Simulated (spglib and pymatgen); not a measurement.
```
CELL_PARAMETERS angstrom
     -2.15022     2.15022     9.63168
      2.15022    -2.15022     9.63168
      2.15022     2.15022    -9.63168
ATOMIC_POSITIONS crystal
  Ce 0.37281 0.37281 0.00000
  Ce 0.62719 0.62719 0.00000
  P  0.07039 0.07039 0.00000
  P  0.92961 0.92961 0.00000
  P  0.75000 0.25000 0.50000
  P  0.25000 0.75000 0.50000
  Pt 0.19283 0.19283 0.00000
  Pt 0.80717 0.80717 0.00000
  Pt 0.50000 0.00000 0.50000
  Pt 0.00000 0.50000 0.50000
```

**Question.** Compute the reciprocal basis b1, b2, b3 (a_i·b_j = 2π δ_ij).

**Answer.** rows in 1/Å:
```
0.0000  1.4611  0.3262
1.4611  0.0000  0.3262
1.4611  1.4611  0.0000
```

Zone volume 1.393 Å⁻³.

**Question.** Reduce the Γ-centred 7×7×7 Monkhorst–Pack mesh by symmetry and time reversal: how many points are left?

**Answer.** 40 of 343.

Coordinates from mp-1205866 of the Materials Project (computed, not measured). (spglib and pymatgen; tolerance 0.01 Å.)
